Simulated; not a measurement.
LiAl+, multiplicity 2 (lowest of 2S+1 = 2, 4 at CCSD(T)/def2-TZVPP on PBE0 minima; our sources give no spin for the ground state, which may be another), most abundant isotopes (7.0160 and 26.9815 u). Constants from fifth-degree fits in 1/R to seven points on the lowest solution found; no spin–orbit coupling, no relativity up to Kr; ω_e x_e and α_e move by some per cent with the fit.

Correlated levels freeze the cores. CBS: X⁻³ extrapolation of the correlation energy, Hartree–Fock from the larger set.

Programs: an electronic-structure code with Gaussian orbitals. Each number belongs to the level named beside it.

```csv
level,r_e (Å),ω_e (cm⁻¹),ω_e x_e (cm⁻¹),α_e (cm⁻¹)
PBE/def2-TZVPP,3.0681,207.2,1.98,0.00577
"CCSD(T)/CBS(aug-cc-pV(T+d)Z, aug-cc-pV(Q+d)Z)",3.0231,239.0,1.63,0.00436
```

**Question.** Derive the rotational constants, the centrifugal constant, the fundamental, the zero-point energy and the force constant.

**Answer.** 
μ = 5.56813 u.
- PBE/def2-TZVPP: B_e = 16.8576/(μ r_e²) = 0.32162 cm⁻¹; B₀ = B_e − α_e/2 = 0.31874 cm⁻¹; D = 4B_e³/ω_e² = 3.10e-06 cm⁻¹; fundamental ω_e − 2ω_e x_e = 203 cm⁻¹; zero-point energy ω_e/2 − ω_e x_e/4 = 103 cm⁻¹; k = μ(2πcω_e)² = 14.1 N/m
- CCSD(T)/CBS(aug-cc-pV(T+d)Z, aug-cc-pV(Q+d)Z): B_e = 16.8576/(μ r_e²) = 0.33127 cm⁻¹; B₀ = B_e − α_e/2 = 0.32910 cm⁻¹; D = 4B_e³/ω_e² = 2.55e-06 cm⁻¹; fundamental ω_e − 2ω_e x_e = 236 cm⁻¹; zero-point energy ω_e/2 − ω_e x_e/4 = 119 cm⁻¹; k = μ(2πcω_e)² = 18.7 N/m
